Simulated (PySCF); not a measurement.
C₂H₃AuN (SMILES C[N+]#[C-]->[Au+]), charge +1, singlet, geometry from GFN2-xTB (such geometries of metal compounds can be far from the true shape) (the multiplicity is a formal guess) (core potentials on Au). Base run: M062X/def2-SVP in PySCF.

Input for PySCF:
```python
from pyscf import gto, scf, dft

mol = gto.M(
    atom='''
Au   -0.52522233   -0.38691198   -0.31927278
C     2.66227438    1.95706220    1.62592323
N     1.67108069    1.23289944    1.01238363
C     0.84107640    0.62454524    0.50220042
H     2.36765786    3.00768934    1.67716498
H     3.58812207    1.86558884    1.05348924
H     2.81911464    1.57282779    2.63646796
''',
    basis='def2-svp',
    ecp={'Au': 'def2-svp'},
    charge=1,
    verbose=4,
)

mf = dft.RKS(mol)
mf.xc = 'm062x'
mf.kernel()
mf.analyze()
```

Each row names what was changed in the base input (with any setting that the change needs).

```json
[
 {"change": "base", "ΔE vs base (µEh)": "0.0", "SCF cycles": "13"},
 {"change": "level_shift = 0.5 (with mf.max_cycle = 100)", "ΔE vs base (µEh)": "0.0", "SCF cycles": "20"},
 {"change": "diis = off; damp = 0.6 (with mf.diis_start_cycle = 200; with mf.max_cycle = 150)", "ΔE vs base (µEh)": "0.0", "SCF cycles": "28"},
 {"change": "conv_tol = 1e-6", "ΔE vs base (µEh)": "0.0", "SCF cycles": "10"},
 {"change": "level_shift = 1.0 (with mf.max_cycle = 100)", "ΔE vs base (µEh)": "0.0", "SCF cycles": "30"},
 {"change": "level_shift = 0.3 (with mf.max_cycle = 100)", "ΔE vs base (µEh)": "0.0", "SCF cycles": "17"},
 {"change": "damp = 0.5; diis_start_cycle = 5", "ΔE vs base (µEh)": "0.0", "SCF cycles": "13"},
 {"change": "conv_tol = 1e-11", "ΔE vs base (µEh)": "0.0", "SCF cycles": "15"},
 {"change": "init_guess = mod_huckel", "ΔE vs base (µEh)": "0.0", "SCF cycles": "13"},
 {"change": "diis_space = 4", "ΔE vs base (µEh)": "0.0", "SCF cycles": "15"},
 {"change": "solver = newton; init_guess = 1e", "ΔE vs base (µEh)": "0.0", "SCF cycles": "-"},
 {"change": "solver = newton", "ΔE vs base (µEh)": "0.0", "SCF cycles": "-"},
 {"change": "DIIS = ADIIS", "ΔE vs base (µEh)": "0.0", "SCF cycles": "20"}
]
```
